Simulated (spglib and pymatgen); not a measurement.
# Hf₃GeO₈: a form to analyse

```cif
data_Ge2Hf6O16
_chemical_formula_sum 'Hf6 Ge2 O16'
_space_group_name_H-M_alt 'I-42m'
_space_group_IT_number 121
_space_group_name_Hall 'I -4 2'
_cell_length_a 4.96585
_cell_length_b 4.96585
_cell_length_c 10.38801
_cell_angle_alpha 90.000
_cell_angle_beta 90.000
_cell_angle_gamma 90.000
loop_
_atom_site_label
_atom_site_type_symbol
_atom_site_symmetry_multiplicity
_atom_site_Wyckoff_symbol
_atom_site_fract_x
_atom_site_fract_y
_atom_site_fract_z
_atom_site_occupancy
Hf1 Hf 4 d 0.00000 0.50000 0.25000 1
Hf2 Hf 2 b 0.00000 0.00000 0.50000 1
Ge1 Ge 2 a 0.00000 0.00000 0.00000 1
O1 O 8 i 0.30280 0.30280 0.15965 1
O2 O 8 i 0.28410 0.28410 0.41062 1
```

Q: List the strongest reflections for Cu Kα radiation (λ = 1.54184 Å).

A: Simulated powder pattern, Cu Kα, λ = 1.54184 Å (kinematic, ideal powder, no thermal factors, no anomalous dispersion; the 30 strongest lines at most, above 1 %, up to 2θ = 90°):

| 2θ (°) | d (Å) | I/Imax (%) | hkl |
|---|---|---|---|
| 17.07 | 5.194 | 2.7 | (002) |
| 19.82 | 4.480 | 7.8 | (101) |
| 25.37 | 3.511 | 1.8 | (110) |
| 30.74 | 2.909 | 100 | (112) |
| 31.50 | 2.840 | 1.7 | (103) |
| 34.54 | 2.597 | 14 | (004) |
| 36.18 | 2.483 | 22 | (200) |
| 40.26 | 2.240 | 1.5 | (202) |
| 41.58 | 2.172 | 3.2 | (211) |
| 43.33 | 2.088 | 2.1 | (114) |
| 47.44 | 1.917 | 1.3 | (105) |
| 48.71 | 1.869 | 2.3 | (213) |
| 50.88 | 1.795 | 31 | (204) |
| 52.09 | 1.756 | 15 | (220) |
| 59.53 | 1.553 | 16 | (116) |
| 61.71 | 1.503 | 29 | (312) |
| 64.01 | 1.454 | 11 | (224) |
| 72.84 | 1.299 | 2.1 | (008) |
| 76.78 | 1.241 | 4.4 | (400) |
| 83.02 | 1.163 | 12 | (316) |
| 84.13 | 1.151 | 6.5 | (208) |
| 84.93 | 1.142 | 5.9 | (332) |
| 86.99 | 1.120 | 5.3 | (404) |
| 87.94 | 1.110 | 5.1 | (420) |

Coordinates from mp-1212158 of the Materials Project (computed, not measured). (spglib and pymatgen; tolerance 0.01 Å.)
